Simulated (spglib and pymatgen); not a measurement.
**KNaW(OF₂)₂ structure problem**

This cell was written in a non-standard basis with a shifted origin.

```yaml
crystal:
  lattice:
    - [-6.16969, 6.16969, -8.39346]
    - [0.00000, -6.16969, 0.00000]
    - [0.00000, 0.00000, 8.39346]
  atoms:
    - { symbol: F, position: [0.23297, 0.38387, 0.48546] }
    - { symbol: F, position: [0.68531, 0.38387, 0.93780] }
    - { symbol: F, position: [0.68531, 0.83621, 0.93780] }
    - { symbol: F, position: [0.73297, 0.93153, 0.52082] }
    - { symbol: F, position: [0.18531, 0.38387, 0.97316] }
    - { symbol: F, position: [0.18531, 0.83621, 0.97316] }
    - { symbol: F, position: [0.23297, 0.93153, 0.48546] }
    - { symbol: F, position: [0.73297, 0.38387, 0.52082] }
    - { symbol: K, position: [0.45914, 0.88387, 0.47931] }
    - { symbol: K, position: [0.95914, 0.88387, 0.97931] }
    - { symbol: Na, position: [0.95914, 0.38387, 0.25303] }
    - { symbol: Na, position: [0.45914, 0.38387, 0.20559] }
    - { symbol: O, position: [0.95914, 0.38387, 0.96098] }
    - { symbol: O, position: [0.95914, 0.38387, 0.52359] }
    - { symbol: O, position: [0.45914, 0.38387, 0.49764] }
    - { symbol: O, position: [0.45914, 0.38387, 0.93503] }
    - { symbol: W, position: [0.95914, 0.38387, 0.73818] }
    - { symbol: W, position: [0.45914, 0.38387, 0.72044] }
```

Q: What is the symmetry of this crystal? Give space group, standard cell and sites.

A: Tetragonal, point group 4/mmm, Pearson symbol tP18; the primitive cell holds 18 atoms. Sites, in one of the equivalent choices of origin:

Space group P4/nmm, origin choice 1 (No. 129); a = 6.1697 Å, b = 6.1697 Å, c = 8.3935 Å, α = 90.00°, β = 90.00°, γ = 90.00°

```csv
atom,site,symmetry,x,y,z
K,2a,-4m2,0.0000,0.0000,0.0000
Na,2c,4mm,0.5000,0.0000,0.2737
W,2c,4mm,0.0000,0.5000,0.2411
O,2c,4mm,0.0000,0.5000,0.4557
O,2c,4mm,0.0000,0.5000,0.0183
F,8j,..m,0.2262,0.2738,0.2323
```

Coordinates from mp-1189134 of the Materials Project (computed, not measured). Worked out with spglib and pymatgen to 0.01 Å.
